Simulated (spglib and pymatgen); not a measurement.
Space group P6/mmm (No. 191); a = 5.3090 Å, b = 5.3090 Å, c = 4.3190 Å, α = 90.00°, β = 90.00°, γ = 120.00°

```json
[
 {"atom": "Ce", "site": "1a", "symmetry": "6/mmm", "x": "0.0000", "y": "0.0000", "z": "0.0000"},
 {"atom": "Zn", "site": "3g", "symmetry": "mmm", "x": "0.5000", "y": "0.5000", "z": "0.5000"},
 {"atom": "Pd", "site": "2c", "symmetry": "-6m2", "x": "0.3333", "y": "0.6667", "z": "0.0000"}
]
```

Problem. How many optical modes are there at Γ, of which symmetry, and which show in IR and Raman spectra?

Solution. Point group 6/mmm, 6 atoms in the primitive cell, 18 modes. Γ = B1g + E2g + 3A2u + B1u + B2u + 4E1u + E2u. Acoustic: A2u + E1u. IR active: 2A2u + 3E1u. Raman active: E2g. Silent: B1g + B1u + B2u + E2u. (Labels as in phonopy's character tables, standard setting.)

The structure is the DFT-relaxed one (GGA, GGA+U or r2SCAN) of Materials Project entry mp-13118. Analysis: spglib and pymatgen, 0.01 Å.
